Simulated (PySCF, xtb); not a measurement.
GeH3O4, SMILES [O][Ge]([OH])([OH])[OH] (connectivity only; charge and spin as stated), charge -1, multiplicity 1. The values are those of a single conformer.

Harmonic wavenumbers (cm⁻¹) from GFN2-xTB run with xtb at its own minimum, in rising order: 81, 186, 196, 201, 242, 256, 273, 301, 450, 456, 500, 826, 838, 847, 880, 3704, 3714, 3716.

What does B3LYP-D3(BJ)/def2-SVPD (PySCF) give at its own minimum? (The exact figures need the calculation; the answer reports its results.)

136, 162, 207, 249, 255, 261, 294, 314, 593, 616, 626, 861, 889, 926, 943, 3850, 3853, 3859. Paired by order, the mean absolute difference is 71 cm⁻¹ and the zero-point energies are 25.3 and 27.0 kcal/mol.
